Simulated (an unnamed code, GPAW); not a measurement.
## 1T-ZnBrI monolayer: simulated STM images

Aim: Tersoff-Hamann images of 1T-ZnBrI monolayer at several biases.

Method: unnamed-code plane waves; layer without images along its normal, relaxation of atoms and in-plane cell, in the first sound run; inputs show where later runs differ, in GPAW 26.7.0 and the unnamed code.

### 1. The starting structure

The cell holds 3 atoms: 1 I, 1 Zn and 1 Br. Its edges and angles: a = 3.707 Å, b = 3.707 Å, c = 20.459 Å, α = 90.0°, β = 90.0°, γ = 120.0°. Vacuum lies along c.

### 2. Relaxing the atoms

Forces are removed first; all later runs use this geometry.

Input file input.yaml:

```yaml
crystal:
  lattice:
    - [3.707297, 0.0, 0.0]
    - [-1.8536485, 3.2106133814, 0.0]
    - [0.0, 0.0, 20.4591155468]
  atoms:
    - { symbol: I, position: [0.6666666667, 0.3333333333, 0.4399017142] }
    - { symbol: Zn, position: [0.0, 0.0, 0.5093430249] }
    - { symbol: Br, position: [0.3333333333, 0.6666666667, 0.5600982858] }
  periodic: [true, true, false]
kpoints:
  mp_grid: { grid: [9, 9, 1] }
hamiltonian:
  xc: pbe
scf:
  occupations: { method: fermi_dirac, width: 0.05 }
relax:
  f_tol: 0.01
  max_steps: 90
  cell: {}
```

Started as:

```console
> dft run input.yaml --threads 4 --pin off --max-ram 8192MiB --backend cpu --events-out ev --progress --plain --runs-dir out
```

Numbers of over 12 decimals in the logs are rounded to 6 here.

What it wrote:

```text
Warning: crystal.periodic: the lattice vector that does not repeat stood 0.000° off the slab's normal, 20.459 Å along it as the deck builds it. The run solves the slab on a vector along the normal, 28.718 Å long, with every atom where it was (on the deck's vector they left 18.00 Å outside them, and the widest stretch free of ions among them is 1.42 Å). A fractional position that the run reports is one of the run's ce [...]
crystal.periodic: the lattice vector that does not repeat stood 0.000° off the slab's normal, 20.459 Å along it as the deck builds it. The run solves the slab on a vector along the normal, 28.718 Å long, with every atom where it was (on the deck's vector they left 18.00 Å outside them, and the widest stretch free of ions among them is 1.42 Å). A fractional position that the run reports is one of the run's cell, which [...]
Engine: dft, x86_64-unknown-linux-gnu
Pseudopotentials: kind: paw
Pseudopotential: I, paw, valence charge 17, recommended cutoff 420 eV (normal), I.paw
Pseudopotential: Zn, paw, valence charge 12, recommended cutoff 420 eV (normal), Zn.paw
Pseudopotential: Br, paw, valence charge 7, recommended cutoff 420 eV (normal), Br.paw
Functional definition: PBE
  parameter kappa = 0.804
  parameter beta = 0.066725
  exchange = pbe_x(kappa = kappa, mu = beta*pi^2/3)
  correlation = pbe_c(beta = beta)
Crystal: 3 atoms, lattice volume = 341.824 Å³
Basis set: ecut = 420 eV, 6659 PW (Γ), exchange–correlation on 50×50×384 points (8 copies of the dense FFT grid, shifted against one another)
Bands: 22, of which v1, the nominal top of the filled ones, is band 18 counted from 1 (17 counted from 0)
Symmetry: 6 space group operations
Space group: P3m1 (ITA 156), of the structure as read, at distance tolerance 7.0e-5 Å
k-points: 12 of 81 (time reversal used)
Non-local potential: I, projectors of the file, l = 0: 2, l = 1: 2, l = 2: 2, l = 3: 2
Non-local potential: Zn, projectors of the file, l = 0: 2, l = 1: 2, l = 2: 3, l = 3: 1
Non-local potential: Br, projectors of the file, l = 0: 2, l = 1: 2, l = 2: 2
PAW form: soft (Blöchl's): semilocal exchange-correlation on the pseudo side does not see the compensation charge
PAW one-centre angular grid: I, 590 points (default); XC on 64 Gauss nodes
PAW one-centre angular grid: Zn, 590 points (default); XC on 64 Gauss nodes
PAW one-centre angular grid: Br, 110 points (default); XC on 64 Gauss nodes
Initial density: superposition of atomic densities (neutral atoms: chi_scale 0, normalization atom), corrected by the library's trained network
Initial wavefunctions: pseudopotential atomic-orbital guess
Functional: x = pbe(κ = 0.804, μ = 0.219515), c = pbe(β = 0.066725)
SCF iter   1: F=—  HF=-13615.247811 eV  |F-HF|=—  |Δ(HF+E_count)|=         —  Δρ=1.10e-3  dr2=1.46e-2  ethr=1.77e-3  ⟨swp⟩=17.1  Hψ=2486  notcnv=0
preconditioner: auto → none  [insulator: Δε(μ)=2.484 eV  Ē_g=11.785 eV  σ=0.050 eV  W_gap=1.00  n_scr=16 (ndim 8)  ℏωp=10.2 eV  f_vac=0.775  D(μ)=0.00/eV (n_scr^D=0)  ε∞_Penn≈1.8]
SCF iter   2: F=—  HF=-13615.252761 eV  |F-HF|=—  |Δ(HF+E_count)|=   4.95e-3  Δρ=9.88e-4  dr2=3.37e-2  ethr=4.05e-5  ⟨swp⟩=5.3  Hψ=987  notcnv=0
SCF iter   3: F=—  HF=-13615.247591 eV  |F-HF|=—  |Δ(HF+E_count)|=   5.17e-3  Δρ=3.15e-4  dr2=1.78e-3  ethr=4.05e-5  ⟨swp⟩=4.8  Hψ=583  notcnv=0
SCF iter   4: F=—  HF=-13615.247715 eV  |F-HF|=—  |Δ(HF+E_count)|=   1.25e-4  Δρ=2.49e-4  dr2=2.47e-4  ethr=4.94e-6  ⟨swp⟩=3.9  Hψ=684  notcnv=0
SCF iter   5: F=—  HF=-13615.247796 eV  |F-HF|=—  |Δ(HF+E_count)|=   8.04e-5  Δρ=4.52e-5  dr2=7.10e-6  ethr=6.85e-7  ⟨swp⟩=2.8  Hψ=501  notcnv=0
SCF iter   6: F=—  HF=-13615.247848 eV  |F-HF|=—  |Δ(HF+E_count)|=   5.25e-5  Δρ=2.13e-5  dr2=9.64e-7  ethr=1.97e-8  ⟨swp⟩=3.3  Hψ=645  notcnv=0
SCF iter   7: F=—  HF=-13615.247851 eV  |F-HF|=—  |Δ(HF+E_count)|=   2.55e-6  Δρ=7.52e-6  dr2=1.67e-7  ethr=2.68e-9  ⟨swp⟩=3.2  Hψ=620  notcnv=0
SCF iter   8: F=-13615.247851 eV  HF=-13615.247851 eV  |F-HF|=5.18e-9  |Δ(HF+E_count)|=   3.11e-7  Δρ=1.74e-6  dr2=7.64e-9  ethr=2.78e-10  ⟨swp⟩=7.5  Hψ=1326  notcnv=0
SCF 1 converged in 8 iterations: F = -13615.247851 eV  dr2 = 7.64e-9
  greatest PAW one-centre occupation: 0.999 electrons in one spin orbital (limit 2), on the I atom at site 0 (counted from 0), in its partial waves of l = 2
relax step   1: F+E_penalty+E_count = -13615.24785108 eV  Δ(F+E_penalty+E_count) = +0.000e0 eV  max|allowed force component| = 4.432e0 eV/Å  Δτ_max = 0.0000 Å  P = +14.414 N/m  Ω = 341.824 Å³  fix = [c, alpha, beta]  reactions: c +0.000 N/m  (8 SCF iters, dr2 threshold 1.00e-7 eV, accepted)
Crystal: 3 atoms, lattice volume = 347.871 Å³
Basis set: ecut = 420 eV, 6827 PW (Γ), exchange–correlation on 50×50×384 points (8 copies of the dense FFT grid, shifted against one another)
Initial density: handed on by an earlier stage of this run
Initial wavefunctions: those handed on with the density
iter 1 solved again at ethr=9.33e-5 eV; its pass at ethr=3.10e-3 eV (dr2=3.36e-2 eV) is discarded
SCF iter   1: F=—  HF=-13616.486150 eV  |F-HF|=—  |Δ(HF+E_count)|=         —  Δρ=3.55e-3  dr2=3.19e-2  ethr=9.33e-5  ⟨swp⟩=3.2  Hψ=2370  notcnv=0
preconditioner: auto → none  [insulator: Δε(μ)=2.121 eV  Ē_g=11.369 eV  σ=0.050 eV  W_gap=1.00  n_scr=16 (ndim 8)  ℏωp=10.2 eV  f_vac=0.763  D(μ)=0.00/eV (n_scr^D=0)  ε∞_Penn≈1.8]
SCF iter   2: F=—  HF=-13616.483106 eV  |F-HF|=—  |Δ(HF+E_count)|=   3.04e-3  Δρ=1.63e-3  dr2=1.83e-2  ethr=8.87e-5  ⟨swp⟩=3.7  Hψ=486  notcnv=0
SCF iter   3: F=—  HF=-13616.486852 eV  |F-HF|=—  |Δ(HF+E_count)|=   3.75e-3  Δρ=1.18e-3  dr2=3.85e-2  ethr=5.10e-5  ⟨swp⟩=5.3  Hψ=729  notcnv=0
SCF iter   4: F=—  HF=-13616.480553 eV  |F-HF|=—  |Δ(HF+E_count)|=   6.30e-3  Δρ=3.62e-4  dr2=2.92e-4  ethr=5.10e-5  ⟨swp⟩=3.7  Hψ=529  notcnv=0
SCF iter   5: F=—  HF=-13616.480785 eV  |F-HF|=—  |Δ(HF+E_count)|=   2.32e-4  Δρ=1.58e-4  dr2=8.05e-5  ethr=8.12e-7  ⟨swp⟩=3.0  Hψ=533  notcnv=0
SCF iter   6: F=—  HF=-13616.480777 eV  |F-HF|=—  |Δ(HF+E_count)|=   7.73e-6  Δρ=6.39e-5  dr2=9.38e-6  ethr=2.24e-7  ⟨swp⟩=3.6  Hψ=594  notcnv=0
SCF iter   7: F=—  HF=-13616.480779 eV  |F-HF|=—  |Δ(HF+E_count)|=   1.88e-6  Δρ=2.24e-5  dr2=2.56e-6  ethr=2.61e-8  ⟨swp⟩=3.4  Hψ=607  notcnv=0
SCF iter   8: F=-13616.480778 eV  HF=-13616.480778 eV  |F-HF|=3.79e-8  |Δ(HF+E_count)|=   5.51e-7  Δρ=9.92e-6  dr2=2.16e-7  ethr=8.33e-10  ⟨swp⟩=5.6  Hψ=1474  notcnv=0
SCF 2 converged in 8 iterations: F = -13616.480778 eV  dr2 = 2.16e-7
[...]
SCF iter   4: F=—  HF=-13616.888515 eV  |F-HF|=—  |Δ(HF+E_count)|=   6.46e-4  Δρ=3.87e-4  dr2=4.35e-4  ethr=1.40e-5  ⟨swp⟩=2.6  Hψ=437  notcnv=0
SCF iter   5: F=—  HF=-13616.888527 eV  |F-HF|=—  |Δ(HF+E_count)|=   1.20e-5  Δρ=1.22e-4  dr2=2.89e-5  ethr=1.21e-6  ⟨swp⟩=2.5  Hψ=485  notcnv=0
SCF iter   6: F=—  HF=-13616.888578 eV  |F-HF|=—  |Δ(HF+E_count)|=   5.03e-5  Δρ=4.39e-5  dr2=3.95e-6  ethr=8.03e-8  ⟨swp⟩=2.9  Hψ=476  notcnv=0
SCF iter   7: F=—  HF=-13616.888580 eV  |F-HF|=—  |Δ(HF+E_count)|=   1.71e-6  Δρ=1.60e-5  dr2=8.12e-7  ethr=1.10e-8  ⟨swp⟩=2.8  Hψ=534  notcnv=0
SCF iter   8: F=-13616.888579 eV  HF=-13616.888579 eV  |F-HF|=1.08e-8  |Δ(HF+E_count)|=   7.75e-8  Δρ=4.66e-6  dr2=4.71e-8  ethr=8.33e-10  ⟨swp⟩=6.8  Hψ=1318  notcnv=0
SCF 3 converged in 8 iterations: F = -13616.888579 eV  dr2 = 4.71e-8
relax step   3: F+E_penalty+E_count = -13616.88857948 eV  Δ(F+E_penalty+E_count) = -4.078e-1 eV  max|allowed force component| = 7.590e-1 eV/Å  Δτ_max = 0.1058 Å  P = +2.882 N/m  Ω = 365.207 Å³  energy of the carried Pulay correction = -2.156e-3 eV  fix = [c, alpha, beta]  reactions: c +0.000 N/m  (8 SCF iters, dr2 threshold 3.00e-7 eV, accepted)
[...]
relax step   4: F+E_penalty+E_count = -13616.98145407 eV  Δ(F+E_penalty+E_count) = -9.287e-2 eV  max|allowed force component| = 2.058e-1 eV/Å  Δτ_max = 0.0415 Å  P = +0.792 N/m  Ω = 381.904 Å³  energy of the carried Pulay correction = -3.611e-3 eV  fix = [c, alpha, beta]  reactions: c +0.000 N/m  (7 SCF iters, dr2 threshold 3.00e-7 eV, accepted)
[...]
relax step   5: F+E_penalty+E_count = -13616.99094752 eV  Δ(F+E_penalty+E_count) = -9.493e-3 eV  max|allowed force component| = 5.769e-2 eV/Å  Δτ_max = 0.0258 Å  P = -0.015 N/m  Ω = 392.115 Å³  energy of the carried Pulay correction = -4.468e-3 eV  fix = [c, alpha, beta]  reactions: c -0.000 N/m  (8 SCF iters, dr2 threshold 3.00e-7 eV, accepted)
[...]
relax step   6: F+E_penalty+E_count = -13616.99138543 eV  Δ(F+E_penalty+E_count) = -4.379e-4 eV  max|allowed force component| = 1.422e-2 eV/Å  Δτ_max = 0.0096 Å  P = +0.001 N/m  Ω = 391.008 Å³  energy of the carried Pulay correction = -4.377e-3 eV  fix = [c, alpha, beta]  reactions: c +0.000 N/m  (6 SCF iters, dr2 threshold 2.08e-7 eV, accepted)
[...]
relax step   7: F+E_penalty+E_count = -13616.99139133 eV  Δ(F+E_penalty+E_count) = -5.897e-6 eV  max|allowed force component| = 1.088e-3 eV/Å  Δτ_max = 0.0028 Å  P = +0.001 N/m  Ω = 391.277 Å³  energy of the carried Pulay correction = -4.399e-3 eV  fix = [c, alpha, beta]  reactions: c +0.000 N/m  (5 SCF iters, dr2 threshold 1.26e-8 eV, accepted)
Basis set: ecut = 420 eV, 7715 PW (Γ), exchange–correlation on 54×54×384 points (8 copies of the dense FFT grid, shifted against one another)
Initial wavefunctions: pseudopotential atomic-orbital guess (no wavefunctions were taken with the density)
iter 1 solved again at ethr=6.32e-6 eV; its pass at ethr=3.10e-3 eV (dr2=2.28e-3 eV) is discarded
SCF iter   1: F=—  HF=-13616.965316 eV  |F-HF|=—  |Δ(HF+E_count)|=         —  Δρ=6.10e-4  dr2=4.59e-5  ethr=6.32e-6  ⟨swp⟩=4.5  Hψ=3119  notcnv=0
eigensolver tolerance schedule: the retry pair's looser diagonalisation over-reported the residual by 48.55 of it (diagonalisation noise at 0.11 of the residual, at the tolerance the schedule requests for it); recorded, not acted on — ethr = c·dr2/N_el stays at c = 1.0e-1
preconditioner: auto → Resta (q_TF=auto, 1.833 Å⁻¹)  ε∞=1.8  [insulator: Δε(μ)=2.252 eV  Ē_g=10.686 eV  σ=0.050 eV  W_gap=1.00  n_scr=22 (ndim 8)  ℏωp=9.6 eV  f_vac=0.758  D(μ)=0.00/eV (n_scr^D=0)  ε∞_Penn≈1.8  vacuum switching on, ρ_ref=8.3e-3 e/Å³]
SCF iter   2: F=—  HF=-13616.984683 eV  |F-HF|=—  |Δ(HF+E_count)|=   1.94e-2  Δρ=3.12e-4  dr2=1.98e-5  ethr=1.28e-7  ⟨swp⟩=3.4  Hψ=631  notcnv=0
SCF iter   3: F=—  HF=-13616.992296 eV  |F-HF|=—  |Δ(HF+E_count)|=   7.61e-3  Δρ=1.18e-4  dr2=4.06e-6  ethr=5.51e-8  ⟨swp⟩=2.8  Hψ=486  notcnv=0
SCF iter   4: F=—  HF=-13616.994001 eV  |F-HF|=—  |Δ(HF+E_count)|=   1.70e-3  Δρ=2.29e-5  dr2=9.75e-7  ethr=1.13e-8  ⟨swp⟩=2.9  Hψ=512  notcnv=0
SCF iter   5: F=—  HF=-13616.994132 eV  |F-HF|=—  |Δ(HF+E_count)|=   1.32e-4  Δρ=7.21e-6  dr2=4.87e-7  ethr=2.71e-9  ⟨swp⟩=3.1  Hψ=484  notcnv=0
SCF iter   6: F=—  HF=-13616.994142 eV  |F-HF|=—  |Δ(HF+E_count)|=   9.12e-6  Δρ=2.39e-6  dr2=1.70e-8  ethr=1.35e-9  ⟨swp⟩=2.7  Hψ=376  notcnv=0
SCF iter   7: F=—  HF=-13616.994144 eV  |F-HF|=—  |Δ(HF+E_count)|=   2.06e-6  Δρ=7.10e-7  dr2=2.19e-9  ethr=4.72e-11  ⟨swp⟩=3.6  Hψ=636  notcnv=0
SCF iter   8: F=—  HF=-13616.994144 eV  |F-HF|=—  |Δ(HF+E_count)|=   2.26e-7  Δρ=2.12e-7  dr2=1.34e-10  ethr=6.09e-12  ⟨swp⟩=2.2  Hψ=414  notcnv=0
SCF iter   9: F=-13616.994144 eV  HF=-13616.994144 eV  |F-HF|=5.59e-9  |Δ(HF+E_count)|=   5.33e-8  Δρ=5.63e-8  dr2=8.37e-12  ethr=1.00e-12  ⟨swp⟩=7.7  Hψ=1903  notcnv=0
SCF 8 converged in 9 iterations: F = -13616.994144 eV  dr2 = 8.37e-12
relax step   8: F+E_penalty+E_count = -13616.99414388 eV  Δ(F+E_penalty+E_count) = -2.753e-3 eV  max|allowed force component| = 1.259e-3 eV/Å  Δτ_max = 0.0000 Å  P = -0.007 N/m  Ω = 391.277 Å³  fix = [c, alpha, beta]  reactions: c -0.000 N/m  stress off target by 7.35e-3 N/m on what of the cell is left free  SCF on the basis re-selected at this cell (its energy is not comparable with the rows above)  (9 SCF iters)
basis re-selected at this cell: Δ(F+E_penalty+E_count) = -2.753e-3 eV, ΔP = -0.008 N/m vs the last step (what re-selecting the basis moved, of the pressure what is left beyond the Pulay correction that the steps carried, after the strain that the cell walked since its last selection, with what the two solves' SCF thresholds leave and, on support functions, any second-order correction that the steps lacked; it is no measure of the basis error at this ecutwfc). The dense FFT grid was sized anew with the basis: this SCF ran on 27×27×192 points, the steps before it on 25×25×192, so part of this shift can come from that change (see relax.cell in the input reference). [rest of the remark cut]
SCF converged after 9 iterations
Free energy (F): -13616.994144 eV
Harris-Foulkes:  -13616.994144 eV  (|F-HF|=5.59e-9)
Internal energy: -13616.994144 eV  (E = F + TS)
E sigma→0 (E₀):  -13616.994144 eV
Fermi energy:    -5.034287 eV
--- Per-component energies (eV) ---
  E_band       = -800.142474
  E_kinetic    = 451.508779
  E_local      = -52856.536797  (includes V_loc(G=0)·N_el)
  E_nonlocal   = 597.294395
  E_hartree    = 26060.432989
  E_xc         = -527.431943
  E_vxc        = -281.157677  (∫ρ·V_xc dr)
  E_paw        = -8894.894029  (= ΣΔE_a)
  E_vpaw       = -832.116760  (= ΣTr[D̂ρ^β])
  E_aug_tail   = -0.000361  (compensation charges beyond the density's cutoff)
  E_ewald      = 21552.632822
  E_smearing   = -0.000000  (= −TS)
  E_closure    = 0.000000  (closes the sum)
  Σ components = -13616.994144   (vs F -13616.994144, Δ=0.00e0)
--- Forces (eV/Å), atoms counted from 1 ---
  atom   1  I     -0.00000000    -0.00000000     0.00125869
  atom   2  Zn     0.00000000    -0.00000000    -0.00120358
  atom   3  Br     0.00000000     0.00000000    -0.00005497
  max |Σ_I F_I| component: 1.37e-7 eV/Å
--- 2D stress c σ (N/m, compression-positive) ---
       -0.007355      -0.000000      -0.000000
       -0.000000      -0.007355      -0.000000
       -0.000000      -0.000000      -0.000000
  P = ½ c Tr σ = -0.0074 N/m
--- Relaxed structure (7 steps of the walk, 7 accepted, 1 SCFs on fresh bases) ---
  F+E_penalty+E_count = -13616.99414388 eV   max|allowed force component| = 1.259e-3 eV/Å   (the final SCF, on the basis selected at the relaxed cell)
  cell:  # Å, volume = 391.2773 Å³
    - [3.966415, 0, 0]
    - [-1.983208, 3.435016, 0]
    - [0, 0, 28.718231]
  atoms:
    - { symbol: I, position: [0.666667, 0.333333, 0.303222] }
    - { symbol: Zn, position: [-1.0759211699879972e-18, 0, 0.360984] }
    - { symbol: Br, position: [0.333333, 0.666667, 0.411063] }
```

Run time: 14 s. Hardware: 4 threads of Intel Xeon Platinum 8488C (Sapphire Rapids), shared host; peak memory 0.72 GiB; 49 s of CPU time.

Step by step:

| step | energy less that of the first step (eV) | largest force component (eV/Å) | volume (Å³) |
| --- | --- | --- | --- |
| 1 | 0.0000 | 4.4323 | 341.82 |
| 2 | -1.2329 | 2.0692 | 347.87 |
| 3 | -1.6407 | 0.7590 | 365.21 |
| 4 | -1.7336 | 0.2058 | 381.90 |
| 5 | -1.7431 | 0.0577 | 392.11 |
| 6 | -1.7435 | 0.0142 | 391.01 |
| 7 | -1.7435 | 0.0011 | 391.28 |
| 8* | -1.7463 | 0.0013 | 391.28 |

Relaxation steps marked * repeat the geometry before them on a plane-wave basis chosen anew for their cell, so energy and pressure can jump there.

Forces are held to the 6 operations that the run works with; a distortion that breaks them can't arise in this run.

| cell as run | before | after | change |
| --- | --- | --- | --- |
| a (Å) | 3.707 | 3.966 | +7.0 % |
| b (Å) | 3.707 | 3.966 | +7.0 % |

The atoms that moved most (Å, along periodic axes as changes of fractional coordinates times the final cell, across vacuum about the mean position):

| atom | dx | dy | dz | length |
| --- | --- | --- | --- | --- |
| Br3 | 0.000 | 0.000 | 0.346 | 0.346 |
| I1 | 0.000 | 0.000 | -0.292 | 0.292 |
| Zn2 | 0.000 | 0.000 | -0.054 | 0.054 |

The relaxed structure:

```xyz
3
Lattice="3.9664 0.0000 0.0000 -1.9832 3.4350 0.0000 0.0000 0.0000 28.7182" Properties=species:S:1:pos:R:3
I     1.9832    1.1450    8.7080
Zn    0.0000    0.0000   10.3668
Br    0.0000    2.2900   11.8050
```

This step gave:

| Item | Value |
| --- | --- |
| free energy | -13616.9941 eV |
| gap by band count | 2.253 eV |
| symmetry operations | 6 |

The relaxation lowered the energy of the cell by 1.75 eV.

(Part 1 of 4 ends here.)

[Logs are printed without paths, hosts, clocks, repeated set-up lines and the standing remarks that a program may print on its own settings, such as how far it seeks lower states.]

[Hosts, paths, dates, database ids (printed as entryN), source tags and the programs' standing remarks are cut or masked in the printed files.]
